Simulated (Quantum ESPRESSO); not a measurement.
Field gradients of BeTe from a PBE PAW density (pw.x of a modified build of Quantum ESPRESSO, JTH datasets) with the all-electron reconstruction of Petrilli and co-workers. The input of pw.x:

```
&CONTROL
  calculation = 'scf'
  prefix = 'x'
  pseudo_dir = './pseudo'
  outdir = './out'
  tprnfor = .true.
/
&SYSTEM
  ibrav = 0
  nat = 4
  ntyp = 2
  ecutwfc = 40
  ecutrho = 160
  occupations = 'fixed'
  nbnd = 14
/
&ELECTRONS
  conv_thr = 1e-11
/
ATOMIC_SPECIES
Be 9.012 Be.GGA_PBE-JTH.UPF
Te 127.600 Te.GGA_PBE-JTH.UPF
CELL_PARAMETERS angstrom
    3.996640099688     0.000000000000     0.000000000000
   -1.998320049844     3.461191856113     0.000000000000
    0.000000000000     0.000000000000     6.586770000000
ATOMIC_POSITIONS crystal
Be     0.666667000000     0.333333000000     0.500430000000
Be     0.333333666667     0.666666333333     0.000430000000
Te     0.666667000000     0.333333000000     0.874570000000
Te     0.333333666667     0.666666333333     0.374570000000
K_POINTS automatic
7 7 4 0 0 0
```
The cell comes from the Materials Project (a computed structure). It is BeTe in P6₃mc; whether this form has been observed was not checked. Stability against distortions was not tested.

Vzz is the sum of three terms, each taken along its main axis: the smooth valence density, the ions (nucleus and frozen core) with the augmentation charges of all other spheres, and the all-electron minus smooth density in the atom's own sphere. The split hangs on the datasets.  Cores are frozen. Te had no test against all-electron runs. Spin–orbit coupling is left out, a limit on Te.

```
site             smooth valence density  ions and other spheres  own sphere  Vzz (a.u.)
---------------  ----------------------  ----------------------  ----------  ----------
Te (atoms 3, 4)                   0.001                   0.000         ___         ___
```

Problem. Complete the blanks.

Solution. 
- Te (atoms 3, 4), own sphere: 0.147
- Te (atoms 3, 4), Vzz (a.u.): 0.148
